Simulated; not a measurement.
# Si3N4 (I-43d): how G0W0 depends on its starting point

Aim: G0W0 for Si3N4 (I-43d) on several starting functionals, at one mesh, band count and screening cutoff.

Calculated with an electronic-structure code; G0W0 on several functionals, plane waves, PAW.

Most raw output is cut from this account.

In doubt: masses and optical values from hybrid runs of this build are listed as unsure, which bears on the screening that GW takes from such a start.

## (1) Starting point

It takes space group I-43d (No. 220, cubic). Conventional cell: a = 6.475 Å, b = 6.475 Å, c = 6.475 Å, α = 90.00°, β = 90.00°, γ = 90.00°. Nearest to Si lie 4 N at 1.75 Å. N has 3 Si at 1.75 Å nearest. Farther neighbours and most contacts between anions are not listed.

Structure file:

```cif
data_structure
_symmetry_space_group_name_H-M 'P 1'
_symmetry_Int_Tables_number 1
_cell_length_a 5.6073
_cell_length_b 5.6073
_cell_length_c 5.6073
_cell_angle_alpha 109.471
_cell_angle_beta 109.471
_cell_angle_gamma 109.471
_cell_volume 135.72
loop_
_atom_site_label
_atom_site_type_symbol
_atom_site_fract_x
_atom_site_fract_y
_atom_site_fract_z
_atom_site_occupancy
Si1 Si 0.25000 0.12500 0.87500 1
Si2 Si 0.87500 0.25000 0.12500 1
Si3 Si 0.75000 0.37500 0.62500 1
Si4 Si 0.62500 0.75000 0.37500 1
Si5 Si 0.12500 0.87500 0.25000 1
Si6 Si 0.37500 0.62500 0.75000 1
N7 N 0.56280 0.56280 0.56280 1
N8 N 0.43720 0.50000 0.00000 1
N9 N 0.50000 0.00000 0.93720 1
N10 N 0.00000 0.43720 0.50000 1
N11 N 0.93720 0.50000 0.00000 1
N12 N 0.06280 0.06280 0.06280 1
N13 N 0.00000 0.93720 0.50000 1
N14 N 0.50000 0.00000 0.43720 1
```

The cell and positions come from the Crystallography Open Database and are kept as given unless a step says otherwise. This is not the form that Si3N4 usually takes at ambient conditions. The default PAW set here is soft_2. Its files were made with PBE.

## (2) G0W0 on LDA

G0W0 replaces the xc potential by the self-energy, built once from these orbitals. Only a window of levels is corrected, while the sums run over the empty bands that the input names.

This step: G0W0 on LDA, plane waves, PAW.

input.yaml

```yaml
crystal:
  lattice:
    - [-3.23735, 3.23735, 3.23735]
    - [3.23735, -3.23735, 3.23735]
    - [3.23735, 3.23735, -3.23735]
  atoms:
    - { symbol: Si, position: [0.25, 0.125, 0.875] }
    - { symbol: Si, position: [0.875, 0.25, 0.125] }
    - { symbol: Si, position: [0.75, 0.375, 0.625] }
    - { symbol: Si, position: [0.625, 0.75, 0.375] }
    - { symbol: Si, position: [0.125, 0.875, 0.25] }
    - { symbol: Si, position: [0.375, 0.625, 0.75] }
    - { symbol: "N", position: [0.5628, 0.5628, 0.5628] }
    - { symbol: "N", position: [0.4372, 0.5, 0.0] }
    - { symbol: "N", position: [0.5, 0.0, 0.9372] }
    - { symbol: "N", position: [0.0, 0.4372, 0.5] }
    - { symbol: "N", position: [0.9372, 0.5, 0.0] }
    - { symbol: "N", position: [0.0628, 0.0628, 0.0628] }
    - { symbol: "N", position: [0.0, 0.9372, 0.5] }
    - { symbol: "N", position: [0.5, 0.0, 0.4372] }
kpoints:
  mp_grid: { grid: [4, 4, 4] }
hamiltonian:
  xc: lda
scf:
  occupations: { method: fixed }
gw:
  n_empty_bands: 289
  ecut_chi: 96
  qp_bands: [v4, c4]
  qp_kpoints: band_edges
  screening: { model: contour_deformation }
```

Run with:

```bash
$ dft run input.yaml --threads 3 --pin off --max-ram 92160MiB --backend cuda --events-out ev --progress --plain --runs-dir out --devices 1 --max-vram 13GiB
```

It took 22 s on 1 × NVIDIA H100 80GB HBM3 (shared by 6 runs) with 3 threads of AMD EPYC 7R13 (Zen 3), shared host; peak memory 1.4 GiB.

This step gave:

| Item | Value |
| --- | --- |
| bands summed | 321 |
| RPA ε∞ on this mesh (eigenvalues) | 4.559, 4.559, 4.559 |
| plane waves in the screening matrix | 321 |
| q-points in the mesh | 64 |
| G0W0 gap on the mesh | 5.416 eV |
| k of the valence top | 0, 0, -0.5 |
| k of the conduction bottom | 0.25, 0.25, -0.25 |
| starting gap on the mesh | 3.949 eV |
| Z at the valence top | 0.7890 |
| Z at the conduction bottom | 0.8340 |
| least direct G0W0 gap on the computed points | 5.674 eV |

The gap on the mesh goes from 3.95 eV to 5.42 eV, a correction of +1.47 eV. Between the two edge states, bare exchange in place of the xc potential would open the gap by 9.22 eV, and correlation takes back 7.76 eV.

## (3) G0W0 on HSE06

One-shot GW remembers its start. Another functional's orbitals and levels show by how much.

This step: G0W0 on HSE06, plane waves, PAW.

Edit input.yaml of step 2 so:

```diff
@@ -23,3 +23,3 @@
 hamiltonian:
-  xc: lda
+  xc: hse06
 scf:
```

Elapsed: 69 s, on 1 × NVIDIA H100 80GB HBM3 (shared by 6 runs) with 3 threads; peak memory 1.9 GiB; 79 s of CPU time.

Numbers from this step:

| Property | Result |
| --- | --- |
| bands summed | 321 |
| RPA ε∞ on this mesh (eigenvalues) | 3.778, 3.778, 3.778 |
| plane waves in the screening matrix | 321 |
| q-points in the mesh | 64 |
| G0W0 gap on the mesh | 6.005 eV |
| k of the valence top | 0, 0, -0.5 |
| k of the conduction bottom | 0.25, 0.25, -0.25 |
| starting gap on the mesh | 5.508 eV |
| Z at the valence top | 0.8166 |
| Z at the conduction bottom | 0.8560 |
| least direct G0W0 gap on the computed points | 6.273 eV |

Against the run with 4×4×4 mesh, 289 empty bands, screening to 96 eV on LDA, the gap moves by +0.59 eV, while the start moved by +1.56 eV.

## (4) G0W0 on PBE0

This step: G0W0 on PBE0, plane waves, PAW.

Edit input.yaml of step 3 so:

```diff
@@ -23,3 +23,3 @@
 hamiltonian:
-  xc: hse06
+  xc: pbe0
 scf:
```

Wall time 51 s (1 × NVIDIA H100 80GB HBM3 (shared by 6 runs) with 3 threads); peak memory 1.8 GiB.

Numbers from this step:

```
bands summed                                 : 321
RPA ε∞ on this mesh (eigenvalues)            : 3.600, 3.600, 3.600
plane waves in the screening matrix          : 321
G0W0 gap on the mesh                         : 6.202 eV
k of the valence top                         : 0, 0, -0.5
k of the conduction bottom                   : 0.25, 0.25, -0.25
starting gap on the mesh                     : 6.266 eV
least direct G0W0 gap on the computed points : 6.471 eV
```

Against the run with 4×4×4 mesh, 289 empty bands, screening to 96 eV on HSE06, the gap moves by +0.20 eV, while the start moved by +0.76 eV.

## (5) The starts together

All on the 4×4×4 mesh with 289 empty bands and screening to 96 eV. Times are wall times on 1 × NVIDIA H100 80GB HBM3 (shared by 6 runs) with 3 threads of AMD EPYC 7R13 (Zen 3), shared host, good to a factor of about two.

```csv
start,starting gap (eV),shift (eV),G0W0 gap (eV),RPA ε∞ (harmonic mean),"Z (valence, conduction)",time
LDA,3.95,+1.47,5.42,4.56,"0.79, 0.83",22 s
HSE06,5.51,+0.50,6.01,3.78,"0.82, 0.86",69 s
PBE0,6.27,−0.06,6.20,3.60,"0.82, 0.86",51 s
```

How the two edges are built up, in eV (the quasiparticle level is the starting level plus Σx plus Σc less Vxc):

```
  run               edge  start      Σx     Σc     Vxc     Z     QP
  LDA        valence top   9.04  -21.80   3.44  -17.94  0.79   8.62
  LDA  conduction bottom  12.99   -6.77  -4.32  -12.13  0.83  14.03
HSE06        valence top   8.38  -21.92   3.22  -18.71  0.82   8.39
HSE06  conduction bottom  13.89   -6.46  -4.04  -11.01  0.86  14.39
 PBE0        valence top   7.98  -21.93   3.12  -19.11  0.82   8.29
 PBE0  conduction bottom  14.25   -6.45  -3.95  -10.64  0.86  14.49
```

For a hybrid start, Vxc holds its share of exact exchange.

## (6) Summary of results

* G0W0@LDA: 5.42 eV (start 3.95 eV)
* G0W0@HSE06: 6.01 eV (start 5.51 eV)
* G0W0@PBE0: 6.20 eV (start 6.27 eV)
* known limits: not at the basis limit

In words: The starting gaps span 2.32 eV and the G0W0 gaps 0.79 eV. Between LDA and PBE0, 0.79 eV of the 2.32 eV survives, 34 %. PBE0 screens less than LDA (ε∞ 3.60 against 4.56). Of the 0.79 eV by which its G0W0 gap is higher, the correlation part gives +0.69 eV, and exchange with the one-particle terms, which follow the orbitals, +0.10 eV. On PBE0 the correction is negative: that start lies above its own G0W0 value. The smallest correction, −0.06 eV, is on PBE0, the start nearest to reproducing itself. Bands and cutoff are finite, so the gap is not at the basis limit. The miss can reach some tenths of an eV and take either sign; the mesh is an error of its own.

[Paths, hosts, dates, memory and timing lines, banners, echoed tables and standing remarks are left out of the program output.]

[Logs are printed without paths, hosts, clocks, repeated set-up lines and the standing remarks that a program may print on its own settings, such as how far it seeks lower states.]

[Runs of the session that timed out or met a known fault of the program may be left out.]

[Cells called generated may have been cut or substituted from an entry of the Crystallography Open Database or the Materials Project.]

[Hosts, paths, dates, database ids (printed as entryN), source tags and the programs' standing remarks are cut or masked in the printed files.]
